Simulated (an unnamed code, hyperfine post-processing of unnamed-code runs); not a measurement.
# Hyperfine shifts in Li5VSi2O8 from spin-polarised DFT

How far does V shift the 7Li, 29Si and 17O resonances of Li5VSi2O8 at 330 K?

Program: the unnamed code. Level of theory: DFT, PBEsol+U, plane-wave PAW, default files (PAW set soft_2), collinear spin, scalar-relativistic. Results are calculated unless marked as measured.

### Step 1. Set-up

The structure is monoclinic, space group C2 (No. 5). The conventional cell has a = 7.375 Å, b = 7.560 Å, c = 6.316 Å, α = 90.00°, β = 90.59°, γ = 90.00°. V has 4 O at 1.89 to 1.93 Å nearest. Nearest to Si lie 4 O at 1.62 to 1.70 Å. O has 1 Si at 1.62 Å and 3 Li at 1.92 to 2.01 Å nearest. Nearest to O lie 1 Si at 1.69 Å and 1 V at 1.93 Å and 2 Li at 2.12 to 2.13 Å. O has 1 Si at 1.62 Å and 3 Li at 1.89 to 1.96 Å nearest. O has 1 Si at 1.70 Å and 1 V at 1.89 Å and 2 Li at 2.03 to 2.27 Å nearest. Farther neighbours and most contacts between anions are not listed.

The cell is a computed entry of the Materials Project; it need not be the form that is stable at ambient conditions. The atoms were relaxed beforehand at this level of theory at fixed cell, with all moments parallel.

### Step 2. All moments parallel

The hyperfine field is read from the state with all V moments parallel, which stands for the saturated paramagnet. A Hubbard U holds the open shell closer to the ion than the plain functional does, which changes how much spin reaches the ligands.

Contents of input.yaml:

```yaml
crystal:
  lattice:
    - [3.687557, -3.780057, 0.0]
    - [3.687557, 3.780057, 0.0]
    - [-0.065573, 0.0, 6.315815]
  atoms:
    - { symbol: V, position: [0.6792436522, 0.3207563478, 0.0], spin: 2.0 }
    - { symbol: Si, position: [0.1833446791, 0.1719041022, 0.7454708232] }
    - { symbol: Si, position: [0.8280958978, 0.8166553209, 0.2545291768] }
    - { symbol: O, position: [0.3023406408, 0.3046544881, 0.5378557214] }
    - { symbol: O, position: [0.3156625396, 0.3014022379, 0.9657928234] }
    - { symbol: O, position: [0.133580514, 0.8007693012, 0.2494307464] }
    - { symbol: O, position: [0.7725924556, 0.131454074, 0.2389540796] }
    - { symbol: O, position: [0.1992306988, 0.866419486, 0.7505692536] }
    - { symbol: O, position: [0.868545926, 0.2274075444, 0.7610459204] }
    - { symbol: O, position: [0.6985977621, 0.6843374604, 0.0342071766] }
    - { symbol: O, position: [0.6953455119, 0.6976593592, 0.4621442786] }
    - { symbol: Li, position: [0.2010048024, 0.1650178404, 0.2672634109] }
    - { symbol: Li, position: [0.3168241281, 0.6831758719, 0.5] }
    - { symbol: Li, position: [0.6702649644, 0.3297350356, 0.5] }
    - { symbol: Li, position: [0.3003446677, 0.6996553323, 0.0] }
    - { symbol: Li, position: [0.8349821596, 0.7989951976, 0.7327365891] }
magnetization:
  spin_polarized: true
kpoints:
  mp_grid: { grid: [4, 4, 4] }
scf:
  lower_state_search: "off"
  occupations: { method: fermi_dirac, width: 0.02 }
hamiltonian:
  xc: pbesol
  hubbard: [{ species: V, l: d, u_eff: 2 }]
output:
  efg:
    contact_densities: true
    quadrupole_moments_barn: { V: -0.052, O: -0.02558, Li: -0.0401 }
  forces: false
  write_density: true
  write_potential: true
  elf: true
  volumetric_format: npy
```

Run with:

```sh
> dft run input.yaml --threads 4 --pin off --max-ram 8192MiB --backend cpu --events-out ev --progress --plain --runs-dir out
```

Numbers of over 12 decimals in the logs are rounded to 6 here.

Output:

```text
[a pick of lines, long numbers rounded; other set-up, energy and force rows are left out]
Functional definition: PBEsol
Crystal: 16 atoms, lattice volume = 176.075 Å³
Basis set: ecut = 420 eV, 3445 PW (Γ)
Symmetry: 2 space group operations
Magnetic group: BNS 5.13 (UNI 20), of the structure as read, at distance tolerance 5.6e-5 Å
k-points: 24 of 64 (time reversal used)
Functional: x = pbesol(κ = 0.804, μ = 0.123457), c = pbesol(β = 0.046)
SCF iter   1: F=—  HF=-9653.173236 eV  |F-HF|=—  |Δ(HF+E_count)|=         —  Δρ=7.70e-2 (↑7.70e-2 ↓5.85e-2)  dr2=4.28e1  dr2_m=3.51e-1  M=2.000 μB ∫|m|=2.669 μB  β_m=1.00  ethr=3.10e-3  ⟨swp⟩=6.5  Hψ=11373  notcnv=0  defer=114
preconditioner: auto → Resta (q_TF=auto, 2.412 Å⁻¹)  ε∞=3.7  [insulator: Δε(μ)=0.390 eV  Ē_g=13.867 eV  σ=0.020 eV  W_gap=1.00  n_scr=40 (ndim 8)  ℏωp=22.7 eV  f_vac=0.000  D(μ)=0.00/eV (n_scr^D=0)  ε∞_Penn≈3.7]
SCF iter   2: F=—  HF=-9647.899838 eV  |F-HF|=—  |Δ(HF+E_count)|=    5.27e0  Δρ=3.49e-2 (↑3.49e-2 ↓2.64e-2)  dr2=6.31e0  dr2_m=1.30e-1  M=2.000 μB ∫|m|=2.238 μB  β_m=0.30  ethr=3.10e-3  ⟨swp⟩=3.0  Hψ=6032  notcnv=0  defer=464
SCF iter   3: F=—  HF=-9647.192697 eV  |F-HF|=—  |Δ(HF+E_count)|=   7.07e-1  Δρ=2.02e-2 (↑2.02e-2 ↓1.63e-2)  dr2=2.11e0  dr2_m=5.21e-2  M=2.000 μB ∫|m|=2.252 μB  β_m=0.30  ethr=3.10e-3  ⟨swp⟩=2.2  Hψ=4310  notcnv=0  defer=534
SCF iter   4: F=—  HF=-9647.035182 eV  |F-HF|=—  |Δ(HF+E_count)|=   1.58e-1  Δρ=1.10e-2 (↑1.08e-2 ↓1.10e-2)  dr2=4.77e-1  dr2_m=2.49e-2  M=2.000 μB ∫|m|=2.237 μB  β_m=0.30  ethr=2.51e-3  ⟨swp⟩=2.4  Hψ=4327  notcnv=0  defer=543
SCF iter   5: F=—  HF=-9647.111538 eV  |F-HF|=—  |Δ(HF+E_count)|=   7.64e-2  Δρ=7.20e-3 (↑7.20e-3 ↓3.48e-3)  dr2=1.61e-1  dr2_m=2.42e-2  M=2.000 μB ∫|m|=2.185 μB  β_m=0.30  ethr=5.68e-4  ⟨swp⟩=2.9  Hψ=4913  notcnv=0  defer=550
SCF iter   6: F=—  HF=-9647.144086 eV  |F-HF|=—  |Δ(HF+E_count)|=   3.25e-2  Δρ=3.83e-3 (↑3.83e-3 ↓2.68e-3)  dr2=3.73e-2  dr2_m=1.15e-2  M=2.000 μB ∫|m|=2.179 μB  β_m=1.00  ethr=1.91e-4  ⟨swp⟩=2.1  Hψ=3180  notcnv=0  defer=554
SCF iter   7: F=—  HF=-9647.182668 eV  |F-HF|=—  |Δ(HF+E_count)|=   3.86e-2  Δρ=2.39e-3 (↑2.39e-3 ↓2.19e-3)  dr2=4.32e-2  dr2_m=1.29e-4  M=2.000 μB ∫|m|=2.174 μB  β_m=1.00  ethr=4.44e-5  ⟨swp⟩=3.1  Hψ=4817  notcnv=0  defer=554
SCF iter   8: F=—  HF=-9647.185142 eV  |F-HF|=—  |Δ(HF+E_count)|=   2.47e-3  Δρ=7.92e-4 (↑4.29e-4 ↓7.92e-4)  dr2=2.68e-3  dr2_m=1.18e-4  M=2.000 μB ∫|m|=2.158 μB  β_m=0.30  ethr=4.44e-5  ⟨swp⟩=2.0  Hψ=3067  notcnv=0  defer=554
SCF iter   9: F=—  HF=-9647.190961 eV  |F-HF|=—  |Δ(HF+E_count)|=   5.82e-3  Δρ=6.54e-4 (↑6.54e-4 ↓2.09e-4)  dr2=5.23e-4  dr2_m=2.76e-4  M=2.000 μB ∫|m|=2.149 μB  β_m=0.30  ethr=3.19e-6  ⟨swp⟩=2.0  Hψ=4268  notcnv=0  defer=554
SCF iter  10: F=—  HF=-9647.193995 eV  |F-HF|=—  |Δ(HF+E_count)|=   3.03e-3  Δρ=4.50e-4 (↑4.50e-4 ↓2.84e-4)  dr2=7.45e-5  dr2_m=2.11e-4  M=2.000 μB ∫|m|=2.145 μB  β_m=0.30  ethr=6.22e-7  ⟨swp⟩=2.0  Hψ=4296  notcnv=0  defer=554
[...]
SCF iter  13: F=—  HF=-9647.196989 eV  |F-HF|=—  |Δ(HF+E_count)|=   4.78e-4  Δρ=2.62e-4 (↑2.33e-4 ↓2.62e-4)  dr2=2.59e-6  dr2_m=9.82e-5  M=2.000 μB ∫|m|=2.136 μB  β_m=0.30  ethr=1.26e-8  ⟨swp⟩=2.0  Hψ=4149  notcnv=0  defer=554
SCF iter  14: F=—  HF=-9647.197258 eV  |F-HF|=—  |Δ(HF+E_count)|=   2.69e-4  Δρ=2.52e-4 (↑2.52e-4 ↓1.89e-4)  dr2=8.64e-6  dr2_m=7.78e-5  M=2.000 μB ∫|m|=2.134 μB  β_m=0.30  ethr=3.08e-9  ⟨swp⟩=2.0  Hψ=4191  notcnv=0  defer=554
SCF iter  15: F=—  HF=-9647.197409 eV  |F-HF|=—  |Δ(HF+E_count)|=   1.51e-4  Δρ=1.87e-4 (↑1.87e-4 ↓1.82e-4)  dr2=4.87e-7  dr2_m=5.44e-5  M=2.000 μB ∫|m|=2.133 μB  β_m=0.30  ethr=3.08e-9  ⟨swp⟩=2.0  Hψ=4291  notcnv=0  defer=554
SCF iter  16: F=—  HF=-9647.197498 eV  |F-HF|=—  |Δ(HF+E_count)|=   8.92e-5  Δρ=1.72e-4 (↑1.72e-4 ↓1.44e-4)  dr2=1.45e-6  dr2_m=3.98e-5  M=2.000 μB ∫|m|=2.131 μB  β_m=0.59  ethr=5.80e-10  ⟨swp⟩=2.0  Hψ=4286  notcnv=0  defer=554
[...]
atom   9  O  V_zz =    +5.084564   η = 0.4062   by run symmetry: allowed   C_q = -3.1449 MHz
            electrostatic potential = -618.667547 V   contact ρ = 2142.103177 e/Å³   contact ρ_s (e/Å³): all electrons -0.075655, valence -0.071762
  atom  10  O  V_zz =    +4.918211   η = 0.9556   by run symmetry: allowed   C_q = -3.0420 MHz
            electrostatic potential = -618.724744 V   contact ρ = 2142.040982 e/Å³   contact ρ_s (e/Å³): all electrons -0.071937, valence -0.057345
  atom  11  O  V_zz =    +4.690570   η = 0.2876   by run symmetry: allowed   C_q = -2.9012 MHz
            electrostatic potential = -619.914583 V   contact ρ = 2141.783140 e/Å³   contact ρ_s (e/Å³): all electrons +0.006534, valence +0.005995
  atom  12  Li V_zz =    +0.248223   η = 0.8575   by run symmetry: allowed   C_q = -0.2407 MHz
            electrostatic potential = -167.370264 V   contact ρ = 93.000783 e/Å³   contact ρ_s (e/Å³): all electrons +0.001543, valence +0.001530
  atom  13  Li V_zz =    +0.067732   η = 0.4349   by run symmetry: allowed   C_q = -0.0657 MHz
            electrostatic potential = -168.430241 V   contact ρ = 93.046377 e/Å³   contact ρ_s (e/Å³): all electrons +0.000369, valence +0.000370
  atom  14  Li V_zz =    +0.114762   η = 0.1429   by run symmetry: allowed   C_q = -0.1113 MHz
            electrostatic potential = -167.718876 V   contact ρ = 93.032269 e/Å³   contact ρ_s (e/Å³): all electrons +0.001650, valence +0.001658
  atom  15  Li V_zz =    +0.201275   η = 0.8316   by run symmetry: allowed   C_q = -0.1952 MHz
            electrostatic potential = -167.938055 V   contact ρ = 93.061866 e/Å³   contact ρ_s (e/Å³): all electrons +0.006062, valence +0.005929
  atom  16  Li V_zz =    +0.248223   η = 0.8575   by run symmetry: allowed   C_q = -0.2407 MHz
            electrostatic potential = -167.370264 V   contact ρ = 93.000783 e/Å³   contact ρ_s (e/Å³): all electrons +0.001543, valence +0.001530
--- Band table (eV; the first three rows and the last of 48) ---
  k-point 0 ↑: bands = ["-59.9631", "-38.7268", "-38.7263", "-38.4136", "-38.2235", "-37.7130", "-34.0545", "-33.9528", "-33.8935", "-14.7724", "-14.4635", "-13.5833", "-13.5635", "-13.0040", "-12.8636", "-12.6035", "-12.5277", "-2.7356", "-2.2240", "-1.1752", "-1.0491", "-0.6788", "-0.6636", "-0.1246", "-0.0694", "0.2117", "0.5042", "0.7884", "0.9871", "1.2560", "1.2799", "1.4515", "1.8655", "1.8730", "2.0067", "2.4103", "2.6110", "2.6470", "2.9002", "3.0776", "3.2907", "4.4803", "4.9368", "6.8235", "7.0696", "7.5656", "7.9671", "11.5000", "11.9294", "11.9885", "12.6155", "12.6291", "12.7741", "13.0928", "13.7009", "13.8421", "13.9478", "13.9718", "14.3564"]
  k-point 1 ↑: bands = ["-59.9631", "-38.7267", "-38.7264", "-38.4137", "-38.2235", "-37.7130", "-34.0545", "-33.9528", "-33.8935", "-14.7490", "-14.4942", "-13.5814", "-13.5631", "-12.9842", "-12.8814", "-12.5919", "-12.5381", "-2.6600", "-2.2483", "-1.1754", "-1.0739", "-0.6724", "-0.4732", "-0.3127", "-0.0317", "0.2248", "0.4791", "0.6533", "0.9548", "1.2447", "1.2878", "1.5420", "1.8094", "1.9427", "1.9706", "2.5371", "2.5780", "2.6228", "2.8401", "3.0285", "3.2149", "4.5041", "4.9484", "6.8380", "7.0862", "7.5010", "8.3757", "10.6081", "12.0105", "12.4717", "12.6764", "12.7928", "12.9569", "13.1101", "13.7952", "13.8805", "14.1261", "14.2483", "14.7414"]
  k-point 2 ↑: bands = ["-59.9631", "-38.7266", "-38.7265", "-38.4137", "-38.2235", "-37.7130", "-34.0544", "-33.9528", "-33.8935", "-14.7186", "-14.5318", "-13.5795", "-13.5627", "-12.9519", "-12.9117", "-12.5686", "-12.5601", "-2.5542", "-2.3077", "-1.1822", "-1.0291", "-0.5880", "-0.5412", "-0.3359", "-0.0287", "0.2437", "0.4275", "0.5760", "0.8923", "1.2742", "1.2827", "1.6571", "1.6839", "1.8991", "2.1082", "2.4845", "2.6129", "2.6189", "2.8315", "2.9813", "3.1270", "4.5283", "4.9603", "6.8531", "7.1054", "7.4515", "9.0812", "9.6911", "12.1267", "12.6025", "12.6611", "12.8961", "13.2919", "13.3103", "13.8549", "14.1506", "14.3374", "14.4262", "14.7345"]
  k-point 23 ↓: bands = ["-58.1193", "-38.7257", "-38.7256", "-38.4131", "-38.2227", "-37.7129", "-32.3787", "-32.1661", "-31.9451", "-14.4800", "-14.4642", "-13.7646", "-13.5739", "-12.9375", "-12.8966", "-12.6192", "-12.5939", "-2.4782", "-2.3695", "-1.0801", "-0.9177", "-0.3673", "-0.1630", "0.1193", "0.1778", "0.5029", "0.6577", "0.9747", "1.0687", "1.1152", "1.2997", "1.4758", "1.5861", "1.9157", "2.0513", "2.2754", "2.6184", "2.8366", "2.8597", "2.9922", "3.3108", "7.9906", "8.0718", "8.2724", "8.4932", "8.5029", "10.5423", "10.9006", "11.0720", "11.1534", "11.6506", "11.7531", "11.9280", "12.2130", "14.3537", "14.3871", "14.6202", "14.8778", "14.8934"]
Occupation matrices written to <dir>
[key lines of the parts left out:]
SCF converged after 22 iterations
Magnetization: 2.0000 μB (43.0000 up, 41.0000 down)
Free energy (F): -9647.197668 eV
Fermi energy:    5.912309 eV
```

The job ended after 32 s (4 threads of Arm Neoverse V2, shared host; peak memory 0.83 GiB).

The cell holds 2.00 μB on 1 V, so S = 1.00. The contact field is B = (2μ₀/3) μB ρ_s, 7.769 T for 1 e/Å³, and A_iso = γB/(2πS) sums over all ions. The valence part leaves out the polarisation of the shells that the files keep in the core (H has none; for Li and Na most or all inner electrons count as valence):

| site | atom | atoms in cell | links to V | field (T) | valence part (T) | A_iso (MHz) |
| --- | --- | --- | --- | --- | --- | --- |
| Li(1) | 12 | 2 | 2 V through links of 101 to 107° (2) | 0.0120 | 0.0119 | 0.198 |
| Li(2) | 13 | 1 | no V linked through a nearest anion | 0.00286 | 0.00287 | 0.0474 |
| Li(3) | 14 | 1 | 2 V through links of 107° (2) | 0.0128 | 0.0129 | 0.212 |
| Li(4) | 15 | 1 | 1 V through links of 90° (2) | 0.0471 | 0.0461 | 0.779 |
| Si | 2 | 2 | 2 V through links of 121 to 129° (2) | 1.27 | 1.28 | -10.8 |
| O(1) | 4 | 2 | no V within 3.2 Å | 0.0508 | 0.0466 | -0.293 |
| O(2) | 5 | 2 | bonded to 1 V at 1.93 Å | -0.559 | -0.446 | 3.23 |
| O(3) | 6 | 2 | no V within 3.2 Å | 0.0800 | 0.0753 | -0.462 |
| O(4) | 7 | 2 | bonded to 1 V at 1.89 Å | -0.588 | -0.558 | 3.39 |

Spin density in the ac plane of the conventional cell at fractional y = 0.001, with atoms of Si and O and Li within 0.2 Å of it.

Ten even steps from '_' (-1.00 × 1e-2 e/Å³) to '@' (2.65 × 1e-2 e/Å³), each cell a mean:
```
::::::------##--__==%%##--::**##==--::::::
::::------==##==..--====--::--------::::::
::--------====--::::----::::::::::::::::::
::------------::::::::::::::::::::::::::::
::::::::::::::::::::::::::::::::::::::::::
::::::::::::::::::::::::::::::::::::::::::
::::::::::::::::::::::::::::::::::::::::::
::::::::::::::::::::::::::::::::::::::::::
::::::::::::::::::::::::::::::::::::::::::
::::::::::::::::::::::::::::::::::::::::::
::::::::::::::::::::::::::::::::::::::::::
::::::::::::::::::::::::::::::::::::::::::
::::::::::::::::::::::::::::::--::::::--::
::::::::::::::::::::--::::::------------::
::::::::::----::::------::::++++--------::
::::::::--====--::==**++::..%%++------::::
::::::----**@@--..++@@##::__##**----::::::
```
Columns run along a (7.4 Å), rows up along c (6.3 Å), edges of the conventional cell, whose origin can differ from the input's. Atoms in or near the plane, at fractional coordinates: Si at (0.18, 0.75), Si at (0.82, 0.25), O at (0.30, 0.54), O at (0.31, 0.97), O at (0.69, 0.03), O at (0.70, 0.46), Li at (0.18, 0.27), Li at (0.82, 0.73).

No flip was run. Θ = 0 is used.

### Step 3. Cost against result

Spin transfer to the ligands hangs on how far the functional delocalises the open shell, so other levels show how much the fields depend on it.

Contact fields (T) with all moments parallel; times on 4 threads of Arm Neoverse V2, shared host.

| level | moment (μB) | time | Li(1) | Li(2) | Li(3) | Li(4) | Si | O(1) |
| --- | --- | --- | --- | --- | --- | --- | --- | --- |
| PBEsol +U V 2 eV | 2.00 | 32 s | 0.0120 | 0.00286 | 0.0128 | 0.0471 | 1.27 | 0.0508 |
| PBEsol | 2.00 | 16 s | 0.0155 | 0.00343 | 0.0124 | 0.0599 | 1.51 | 0.0825 |
| PBEsol +U V 4 eV | 2.00 | 29 s | 0.0107 | 0.00246 | 0.0113 | 0.0403 | 1.09 | 0.0348 |

### Step 4. Scaling to the paramagnet

The shift is δ = B · g μB (S + 1) / (3 k_B (T − Θ)) with g = 2; at 330 K and Θ = 0 K one tesla gives 2714 ppm. The anisotropy is a sum over point dipoles on the V ions, scaled alike; on atoms bound to V, spin in their own p shell adds an anisotropy that this leaves out.

| site | nucleus | δ_iso (ppm) | reduced anisotropy (ppm) | asymmetry |
| --- | --- | --- | --- | --- |
| Li(1) | 7Li | 33 | 251 | 0.94 |
| Li(2) | 7Li | 7.8 | 105 | 0.30 |
| Li(3) | 7Li | 35 | 590 | 0.00 |
| Li(4) | 7Li | 128 | -391 | 0.76 |
| Si | 29Si | 3450 | 283 | 0.82 |
| O(1) | 17O | 138 | 229 | 0.97 |
| O(2) | 17O | -1520 | 1600 | 0.04 |
| O(3) | 17O | 217 | -111 | 0.34 |
| O(4) | 17O | -1600 | 1450 | 0.04 |

The reduced anisotropy is δ_zz − δ_iso, with zz the principal value farthest from δ_iso. The Weiss constant adds its own doubt: exchange couplings from semilocal functionals with a U can miss even their sign, and a Θ lower by 100 K would lower every shift by 23 %.

7Li MAS at 7.05 T (116.7 MHz), 40 kHz, 330 K; contact and dipolar shift alone, no orbital or quadrupolar part; lines under 1.5 % of the strongest are left out. Lines of the NMR spectrum (strongest = 100):

| position (ppm) | label | intensity |
| --- | --- | --- |
| -310.3 | Li(1) -1 | 4.8 |
| -308.1 | Li(3) -1 | 10 |
| -215.0 | Li(4) -1 | 4.6 |
| 7.8 | Li(2) centre | 55 |
| 32.5 | Li(1) centre | 100 |
| 34.8 | Li(3) centre | 36 |
| 127.8 | Li(4) centre | 44 |
| 375.4 | Li(1) +1 | 4.7 |
| 377.7 | Li(3) +1 | 6.0 |
| 470.7 | Li(4) +1 | 5.2 |
| 720.5 | Li(3) +2 | 2.5 |

17O MAS at 7.05 T (40.7 MHz), 40 kHz, 330 K; contact and dipolar shift alone, no orbital or quadrupolar part; lines under 1.5 % of the strongest are left out. NMR lines, with heights relative to the strongest:

| position (ppm) | label | intensity |
| --- | --- | --- |
| -2577.9 | O(4) -1 | 14 |
| -2499.5 | O(2) -1 | 17 |
| -1595.3 | O(4) centre | 72 |
| -1516.9 | O(2) centre | 68 |
| -612.7 | O(4) +1 | 9.1 |
| -534.3 | O(2) +1 | 10 |
| 137.8 | O(1) centre | 99 |
| 217.0 | O(3) centre | 100 |
| 369.9 | O(4) +2 | 3.2 |
| 448.3 | O(2) +2 | 4.0 |

### Step 5. Results

| Property | Result |
| --- | --- |
| spin of V | 1.00 |
| 7Li contact shift at 330 K, Θ = 0 K | 33, 7.8, 35, 128 ppm |
| 29Si contact shift at 330 K, Θ = 0 K | 3450 ppm |
| 17O contact shift at 330 K, Θ = 0 K | 138, -1520, 217, -1600 ppm |

In words: At 330 K the V moments shift 7Li on Li(1) by 33 ppm, 7Li on Li(2) by 7.8 ppm, 7Li on Li(3) by 35 ppm, 7Li on Li(4) by 128 ppm, 29Si on Si by 3450 ppm and 17O on O(1) by 138 ppm, scaled with a pure Curie law. No Weiss constant was computed, so the shifts are given for a pure Curie law; each 30 K of Θ would move them by about 9 %. Over the levels shown that keep the moment, the field at Li(1) runs from 0.0107 T (PBEsol +U V 4 eV) to 0.0155 T (PBEsol). 2 further runs of this session (trial settings, or flips that did not finish) are not shown. All this holds only well above the ordering temperature and the strongest exchange, neither of which is computed. The orbital (chemical) shift and the pseudocontact shift from g anisotropy are not included. The moment is taken as spin only; V in this state can carry an orbital part, which tends to lower the real effective moment. For anions bound to the magnetic ion the point-dipole anisotropy lacks the spin in their own p orbitals, and their lines are broad and relax fast. The dipole sum is for a spherical crystallite; bulk susceptibility, which broadens real lines, and quadrupolar couplings are left out.

[Logs are printed without paths, hosts, clocks, repeated set-up lines and the standing remarks that a program may print on its own settings, such as how far it seeks lower states.]

[Hosts, paths, dates, database ids (printed as entryN), source tags and the programs' standing remarks are cut or masked in the printed files.]
